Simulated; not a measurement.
# A failed many-body run on Bi2Te2Se (layers cut from the bulk crystal)

A first try at the lowest exciton of Bi2Te2Se (layers cut from the bulk crystal), what the program said, and an input that works.

Calculated with an electronic-structure code; Bethe-Salpeter equation with static RPA screening on PBE, plane waves, PAW; PAW set soft_1.

**1. Set-up**

The cell holds 5 atoms: 2 Te, 2 Bi and 1 Se. Its edges and angles: a = 4.271 Å, b = 4.271 Å, c = 37.700 Å, α = 90.0°, β = 90.0°, γ = 120.0°. It derives from Bi2Te2Se. Vacuum lies along c.

The structure was relaxed with PBE-D3(BJ). The runs that relaxed it are not among those shown. Spin-orbit coupling is left out unless a step names it. The Coulomb interaction is cut off across the vacuum.

**2. First try**

input.yaml

```yaml
crystal:
  lattice:
    - [4.2708681807, 0.0, 0.0]
    - [-2.1354340904, 3.6986803407, 0.0]
    - [0.0, 0.0, 37.7]
  atoms:
    - { symbol: Te, position: [0.2195947973, 0.4391895927, 0.4036221036] }
    - { symbol: Bi, position: [0.5529281307, 0.1058562593, 0.4509186081] }
    - { symbol: Se, position: [0.886261464, 0.772522926, 0.5] }
    - { symbol: Bi, position: [0.2195947973, 0.4391895927, 0.5490813919] }
    - { symbol: Te, position: [0.5529281307, 0.1058562593, 0.5963778964] }
  periodic: [true, true, false]
kpoints:
  mp_grid: { grid: [3, 3, 1] }
hamiltonian:
  xc: pbe
  pseudopotentials: { kind: paw, paw: { folder: soft_1 } }
scf:
  occupations: { method: fixed }
gw:
  n_empty_bands: 628
  ecut_chi: 60
  qp_bands: [v2, c2]
  qp_kpoints: []
  bse: { transition_bands: [v2, c2], scissors: -2.2 }
```

The run is started by

```bash
$ dft run input.yaml --threads 4 --pin off --max-ram 17510MiB --backend cpu --events-out ev --progress --plain --runs-dir out
```

Numbers of over 12 decimals in the logs are rounded to 6 here.

What it wrote:

```text
Engine: dft, x86_64-unknown-linux-gnu
Pseudopotentials: kind: paw
Pseudopotential: Te, paw, valence charge 16, recommended cutoff 420 eV (normal), soft_1/Te.paw
Pseudopotential: Bi, paw, valence charge 15, recommended cutoff 420 eV (normal), soft_1/Bi.paw
Pseudopotential: Se, paw, valence charge 16, recommended cutoff 420 eV (normal), soft_1/Se.paw
Functional definition: PBE
  parameter kappa = 0.804
  parameter beta = 0.066725
  exchange = pbe_x(kappa = kappa, mu = beta*pi^2/3)
  correlation = pbe_c(beta = beta)
Crystal: 5 atoms, lattice volume = 595.531 Å³
Basis set: ecut = 420 eV, 11639 PW (Γ)
Bands: 47, of which v1, the nominal top of the filled ones, is band 39 counted from 1 (38 counted from 0)
Symmetry: 12 space group operations
Space group: P-3m1 (ITA 164), of the structure as read, at distance tolerance 8.4e-5 Å
k-points: 3 of 9
Non-local potential: Te, projectors of the file, l = 0: 2, l = 1: 2, l = 2: 2, l = 3: 1
Non-local potential: Bi, projectors of the file, l = 0: 2, l = 1: 2, l = 2: 2, l = 3: 1
Non-local potential: Se, projectors of the file, l = 0: 2, l = 1: 2, l = 2: 3, l = 3: 1
PAW form: soft (Blöchl's): semilocal exchange-correlation on the pseudo side does not see the compensation charge
PAW one-centre angular grid: Te, 590 points (default); XC on 64 Gauss nodes
PAW one-centre angular grid: Bi, 590 points (default); XC on 64 Gauss nodes
PAW one-centre angular grid: Se, 590 points (default); XC on 64 Gauss nodes
Initial density: superposition of atomic densities (neutral atoms: chi_scale 0, normalization atom)
Initial wavefunctions: pseudopotential atomic-orbital guess
Functional: x = pbe(κ = 0.804, μ = 0.219515), c = pbe(β = 0.066725)
iter 1 solved again at ethr=2.60e-3 eV; its pass at ethr=3.10e-3 eV (dr2=2.03e0 eV) is discarded
SCF iter   1: F=—  HF=-44229.507906 eV  |F-HF|=—  |Δ(HF+E_count)|=         —  Δρ=1.22e-2  dr2=2.02e0  ethr=2.60e-3  ⟨swp⟩=1.7  Hψ=702  notcnv=0  defer=13
preconditioner: auto → Resta (q_TF=auto, 1.944 Å⁻¹)  ε∞=1.8  [insulator: Δε(μ)=1.470 eV  Ē_g=8.983 eV  n_scr=88 (ndim 8)  ℏωp=8.1 eV  f_vac=0.704  ε∞_Penn≈1.8  vacuum switching on, ρ_ref=5.9e-3 e/Å³]
SCF iter   2: F=—  HF=-44229.138140 eV  |F-HF|=—  |Δ(HF+E_count)|=   3.70e-1  Δρ=5.31e-3  dr2=1.03e0  ethr=2.59e-3  ⟨swp⟩=4.0  Hψ=224  notcnv=0  defer=15
SCF iter   3: F=—  HF=-44229.141568 eV  |F-HF|=—  |Δ(HF+E_count)|=   3.43e-3  Δρ=4.92e-3  dr2=1.06e0  ethr=1.32e-3  ⟨swp⟩=4.0  Hψ=239  notcnv=0  defer=16
SCF iter   4: F=—  HF=-44229.041596 eV  |F-HF|=—  |Δ(HF+E_count)|=   1.00e-1  Δρ=2.26e-3  dr2=4.26e-2  ethr=1.32e-3  ⟨swp⟩=3.0  Hψ=174  notcnv=0  defer=16
SCF iter   5: F=—  HF=-44229.038792 eV  |F-HF|=—  |Δ(HF+E_count)|=   2.80e-3  Δρ=5.54e-4  dr2=1.81e-3  ethr=5.46e-5  ⟨swp⟩=3.0  Hψ=212  notcnv=0  defer=16
SCF iter   6: F=—  HF=-44229.039313 eV  |F-HF|=—  |Δ(HF+E_count)|=   5.20e-4  Δρ=1.42e-4  dr2=8.03e-5  ethr=2.32e-6  ⟨swp⟩=3.7  Hψ=330  notcnv=0  defer=16
SCF iter   7: F=—  HF=-44229.039357 eV  |F-HF|=—  |Δ(HF+E_count)|=   4.42e-5  Δρ=3.12e-5  dr2=1.63e-5  ethr=1.03e-7  ⟨swp⟩=3.0  Hψ=257  notcnv=0  defer=16
SCF iter   8: F=—  HF=-44229.039356 eV  |F-HF|=—  |Δ(HF+E_count)|=   8.67e-7  Δρ=1.01e-5  dr2=2.41e-6  ethr=2.09e-8  ⟨swp⟩=4.0  Hψ=288  notcnv=0  defer=16
SCF iter   9: F=—  HF=-44229.039356 eV  |F-HF|=—  |Δ(HF+E_count)|=   3.02e-7  Δρ=3.62e-6  dr2=2.50e-7  ethr=3.09e-9  ⟨swp⟩=3.7  Hψ=284  notcnv=0  defer=16
SCF iter  10: F=-44229.039356 eV  HF=-44229.039356 eV  |F-HF|=1.88e-9  |Δ(HF+E_count)|=   1.30e-8  Δρ=8.12e-7  dr2=8.43e-9  ethr=1.28e-10  ⟨swp⟩=24.3  Hψ=839  notcnv=0
SCF 1 converged in 10 iterations: F = -44229.039356 eV  dr2 = 8.43e-9
[...]
WARN: gw: not made: G₀W₀ refused: gw.bse.scissors = -2.2 eV closes the least direct gap, 1.252378 eV on the levels of the self-consistent loop at fractional k = (0.000000, 0.000000, 0.000000) (k-index 0, counted from 0). Give a shift above -1.251875 eV, or none. The gap that is left must also exceed the exciton binding energy, and this is tested only in the Bethe–Salpeter solve. The run goes on to what it still can, and will not end as completed
SCF converged after 10 iterations
Free energy (F): -44229.039356 eV
Harris-Foulkes:  -44229.039356 eV  (|F-HF|=1.88e-9)
Internal energy: -44229.039356 eV  (E = F + TS)
E sigma→0 (E₀):  -44229.039356 eV
Fermi energy:    -5.668541 eV
--- Per-component energies (eV) ---
  E_band       = -2197.171274
  E_kinetic    = 958.807909
  E_local      = -231078.918192  (includes V_loc(G=0)·N_el)
  E_nonlocal   = 594.812990
  E_hartree    = 114724.527133
  E_xc         = -634.150739
  E_vxc        = -556.975251  (∫ρ·V_xc dr)
  E_paw        = -32795.477889  (= ΣΔE_a)
  E_vpaw       = -1563.936322  (= ΣTr[D̂ρ^β])
  E_aug_tail   = 0.000234  (compensation charges beyond the density's cutoff)
  E_ewald      = 104001.359198
  E_smearing   = -0.000000  (= −TS)
  E_closure    = -0.000000  (closes the sum)
  Σ components = -44229.039356   (vs F -44229.039356, Δ=0.00e0)
--- Band table (eV) ---
  k-point 0: bands = [... 35 lower, -5.9586, -5.7577, -5.6685, -5.6685, -4.4162, -3.5648, -3.5648, -2.8514, ... 4 higher]
  k-point 1: bands = [... 35 lower, -6.8775, -6.4310, -5.9261, -5.7568, -3.7739, -2.8844, -2.7076, -2.0578, ... 4 higher]
  k-point 2: bands = [... 35 lower, -7.5699, -6.6846, -5.8362, -5.8362, -3.4808, -2.4233, -2.4233, -1.5956, ... 4 higher]
Error: G₀W₀ refused: gw.bse.scissors = -2.2 eV closes the least direct gap, 1.252378 eV on the levels of the self-consistent loop at fractional k = (0.000000, 0.000000, 0.000000) (k-index 0, counted from 0). Give a shift above -1.251875 eV, or none. The gap that is left must also exceed the exciton binding energy, and this is tested only in the Bethe–Salpeter solve
```

It took 1.9 s on 4 threads of Intel Xeon 6975P-C (Granite Rapids), shared host; peak memory 0.82 GiB.

The column dr2 measures how far the density is from self-consistency, as an energy; F and HF (Harris–Foulkes) agree once it is small.

**What went wrong?**

The self-consistent loop converged; the step after it was not made. The program's words: G₀W₀ refused: gw.bse.scissors = -2.2 eV closes the least direct gap, 1.252378 eV on the levels of the self-consistent loop at fractional k = (0.000000, 0.000000, 0.000000) (k-index 0, counted from 0). Give a shift above -1.251875 eV, or none. The gap that is left must also exceed the exciton binding energy, and this is tested only in the Bethe–Salpeter solve

The fault: negative scissors that close the gap. A shift more negative than minus the least direct gap leaves transitions of zero or negative energy.

**3. A better input**

Optical absorption needs the electron-hole interaction, solved here in a basis of vertical transitions on the mesh. The screening is rebuilt for this mesh, statically, with 342 empty bands and 100 eV, which need not match the G0W0 run that gave the shift.

input.yaml, the sections that differ from step 2:

```yaml
kpoints:
  mp_grid: { grid: [9, 9, 1] }
gw:
  n_empty_bands: 342
  ecut_chi: 100
  qp_bands: [v1, c1]
  qp_kpoints: []
  bse:
    transition_bands: [v9, c5]
    qp_source: scissors
    spin: both
    broadening: 0.05
    e_max: 5
    de: 0.05
    n_excitons: 12
    scissors: 0.508
# crystal, hamiltonian, scf: as in step 2
```

What it wrote:

```text
[...]
Crystal: 5 atoms, lattice volume = 595.531 Å³
Basis set: ecut = 420 eV, 11639 PW (Γ)
Bands: 47, of which v1, the nominal top of the filled ones, is band 39 counted from 1 (38 counted from 0)
[... 1 set-up line left out ...]
[...]
k-points: 12 of 81
[...]
SCF iter   9: F=-44229.136356 eV  HF=-44229.136356 eV  |F-HF|=5.03e-8  |Δ(HF+E_count)|=   4.45e-7  Δρ=2.44e-6  dr2=3.36e-8  ethr=1.28e-10  ⟨swp⟩=24.9  Hψ=3606  notcnv=0
SCF 1 converged in 9 iterations: F = -44229.136356 eV  dr2 = 3.36e-8
[...]
NSCF: frozen V_eff on 12 k-points
G₀W₀ screening: q 1/12
[... further progress lines ...]
BSE kernel: spin channel 1/2
BSE solve: spin channel 1/2
BSE kernel: spin channel 2/2
BSE solve: spin channel 2/2
[...]
SCF converged after 9 iterations
Free energy (F): -44229.136356 eV
[...]
Internal energy: -44229.136356 eV  (E = F + TS)
E sigma→0 (E₀):  -44229.136356 eV
[...]
no quasiparticle row is asked (gw.qp_kpoints: []): no self-energy is formed
--- BSE, the full Hamiltonian: transition bands 31..44 (1-based), QP source scissors Δ = 0.5080 eV, η = 0.0500 eV ---
  direct gap over the transition bands E_g = 1.7693 eV
  independent-particle ε₂ (isotropic): the first peak in photon energy that reaches 0.5 of the largest value on the photon grid stands at 2.4000 eV
  singlet: D = 3672 transitions (at most N_k N_v N_c = 81·9·6), matrices of 17.98 MB by symmetry, their asymmetry as assembled 4.67e-13
    solver: dense (3672 poles)
    ε₂ (isotropic): the first peak in photon energy that reaches 0.5 of the largest value on the photon grid stands at 2.0500 eV
    lowest excitons Ω (binding E_g − Ω): Ω1 = 1.4615 eV (0.3078 eV) Ω2 = 1.4615 eV (0.3078 eV) Ω3 = 1.5436 eV (0.2256 eV)
  triplet (exchange-off; dark — its exciton energies are the physical product): D = 3672 transitions (at most N_k N_v N_c = 81·9·6), matrices of 17.98 MB by symmetry, their asymmetry as assembled 4.67e-13
    solver: dense (3672 poles)
[...]
[key lines of the parts left out:]
Fermi energy:    -5.433970 eV
```

Run time: 6.3 min. Hardware: 4 threads; peak memory 4.6 GiB; 25 min of CPU time.

This step gave:

- lowest singlet exciton: 1.461 eV
- binding of the lowest state below the direct gap: 0.3078 eV
- first strong exciton (over a fiftieth of the strongest listed): 1.461 eV
- direct gap of the transition levels: 1.769 eV
- transitions in the window: 3672
- lowest triplet exciton: 1.457 eV
- triplet binding: 0.3124 eV

The lowest singlet stands at 1.461 eV, 0.308 eV under the least direct gap on its mesh.

**4. What came out**

```json
{
 "first try": "the many-body step was refused after 1.9 s",
 "better run": "lowest singlet 1.46 eV (9×9×1 mesh, bands v9 to c5, scissors 0.508 eV, screening to 100 eV, broadening 0.05 eV)"
}
```

In words: With a shift of +0.51 eV, taken from G0W0, the step runs. The lowest singlet lies at 1.461 eV, 0.308 eV below the direct gap of 1.769 eV and is bright. Where an edge is built on 6p states of lead, bismuth or thallium, scalar-relativistic gaps usually stand too wide, by a few tenths to over one eV. The many-body steps are scalar-relativistic: spin-orbit coupling is not in them.

[Paths, hosts, dates, memory and timing lines, banners, echoed tables and standing remarks are left out of the program output.]

[Logs are printed without paths, hosts, clocks, repeated set-up lines and the standing remarks that a program may print on its own settings, such as how far it seeks lower states.]

[Runs of the session that timed out or met a known fault of the program may be left out.]

[Cells called generated may have been cut or substituted from an entry of the Crystallography Open Database or the Materials Project.]

[Hosts, paths, dates, database ids (printed as entryN), source tags and the programs' standing remarks are cut or masked in the printed files.]
